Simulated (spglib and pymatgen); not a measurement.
```cif
data_Ca6Fe6O72P18Sn6
_chemical_formula_sum 'Ca6 Fe6 Sn6 P18 O72'
_space_group_name_H-M_alt 'R3c :H'
_space_group_IT_number 161
_space_group_name_Hall 'R 3 -2"c'
_cell_length_a 8.62937
_cell_length_b 8.62937
_cell_length_c 21.98903
_cell_angle_alpha 90.000
_cell_angle_beta 90.000
_cell_angle_gamma 120.000
loop_
_atom_site_label
_atom_site_type_symbol
_atom_site_symmetry_multiplicity
_atom_site_Wyckoff_symbol
_atom_site_fract_x
_atom_site_fract_y
_atom_site_fract_z
_atom_site_occupancy
Ca1 Ca 6 a 0.00000 0.00000 0.00290 1
Fe1 Fe 6 a 0.00000 0.00000 0.14733 1
Sn1 Sn 6 a 0.00000 0.00000 0.35297 1
P1 P 18 b 0.00140 0.29340 0.24890 1
O1 O 18 b 0.00673 0.19627 0.19247 1
O2 O 18 b 0.16673 0.18487 0.41637 1
O3 O 18 b 0.18807 0.16523 0.08333 1
O4 O 18 b 0.20933 0.01797 0.30797 1
```

### Question
Do the factor-group analysis of the Γ-point phonons.

### Answer
Point group 3m, 36 atoms in the primitive cell, 108 modes. Γ = 18A1 + 18A2 + 36E. Acoustic: A1 + E. IR active: 17A1 + 35E. Raman active: 17A1 + 35E. Silent: 18A2. (Labels as in phonopy's character tables, standard setting.)

Coordinates from mp-743601 of the Materials Project (computed, not measured). By spglib and pymatgen, symprec 0.01 Å.
